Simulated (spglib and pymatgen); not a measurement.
This cell was written in a non-standard basis with a shifted origin.

```cif
data_Al8Ca4O24Si4
_chemical_formula_sum 'Al8 Ca4 O24 Si4'
_space_group_name_H-M_alt 'P 1'
_space_group_IT_number 1
_cell_length_a 9.71242
_cell_length_b 13.07896
_cell_length_c 15.04814
_cell_angle_alpha 20.334
_cell_angle_beta 137.538
_cell_angle_gamma 137.953
loop_
_space_group_symop_operation_xyz
  'x, y, z'
loop_
_atom_site_label
_atom_site_type_symbol
_atom_site_fract_x
_atom_site_fract_y
_atom_site_fract_z
_atom_site_occupancy
Al1 Al 0.43317 0.64244 0.77931 1
Al2 Al 0.85757 0.30684 0.61491 1
Al3 Al 0.34027 0.14624 0.46381 1
Al4 Al 0.05177 0.00104 0.11491 1
Al5 Al 0.15787 0.46384 0.96381 1
Al6 Al 0.14467 0.49724 0.43041 1
Al7 Al 0.62737 0.33664 0.27931 1
Al8 Al 0.32707 0.17964 0.93041 1
Ca1 Ca 0.53697 0.89944 0.43161 1
Ca2 Ca 0.57237 0.86844 0.96261 1
Ca3 Ca 0.91257 0.77504 0.93161 1
Ca4 Ca 0.94797 0.74404 0.46261 1
O1 O 0.58277 0.40744 0.08771 1
O2 O 0.86637 0.51144 0.76661 1
O3 O 0.61857 0.13204 0.12761 1
O4 O 0.59657 0.97974 0.04761 1
O5 O 0.34797 0.49304 0.26661 1
O6 O 0.14737 0.13794 0.15321 1
O7 O 0.88217 0.55014 0.24101 1
O8 O 0.04647 0.21574 0.21871 1
O9 O 0.41897 0.41374 0.18531 1
O10 O 0.85477 0.68864 0.30651 1
O11 O 0.13697 0.15044 0.62761 1
O12 O 0.90217 0.23604 0.80651 1
O13 O 0.22637 0.89014 0.20891 1
O14 O 0.90537 0.18074 0.34661 1
O15 O 0.43847 0.42774 0.67551 1
O16 O 0.88837 0.66374 0.84661 1
O17 O 0.06597 0.22974 0.70891 1
O18 O 0.60277 0.09334 0.65321 1
O19 O 0.33757 0.50554 0.74101 1
O20 O 0.21527 0.88454 0.71871 1
O21 O 0.26967 0.75894 0.17551 1
O22 O 0.57957 0.46274 0.54761 1
O23 O 0.25857 0.75334 0.68531 1
O24 O 0.63017 0.95484 0.58771 1
Si1 Si 0.85977 0.29084 0.13171 1
Si2 Si 0.43257 0.66004 0.26251 1
Si3 Si 0.05237 0.98344 0.63171 1
Si4 Si 0.62517 0.35264 0.76251 1
```

Q: Find the space group, the conventional cell and the occupied Wyckoff positions.

A: Monoclinic, point group 2/m, Pearson symbol mP40; the primitive cell holds 40 atoms. Sites, in one of the equivalent choices of origin:

Space group P2₁/c (No. 14); a = 9.712 Å, b = 8.759 Å, c = 5.330 Å, α = γ = 90.00°, β = 105.11°

```
atom  site  symmetry       x       y       z
----  ----  --------  ------  ------  ------
Ca      4e         1  0.2323  0.0622  0.4845
Al      4e         1  0.0378  0.3471  0.3322
Al      4e         1  0.7566  0.1588  0.0167
Si      4e         1  0.4636  0.1537  0.1846
O       4e         1  0.1537  0.8302  0.2618
O       4e         1  0.1174  0.5223  0.2939
O       4e         1  0.1140  0.2263  0.1406
O       4e         1  0.6384  0.1656  0.2716
O       4e         1  0.6147  0.4908  0.3195
O       4e         1  0.4044  0.2585  0.3995
```

Structure: Materials Project mp-1019583, relaxed with DFT. Worked out with spglib and pymatgen to 0.01 Å.
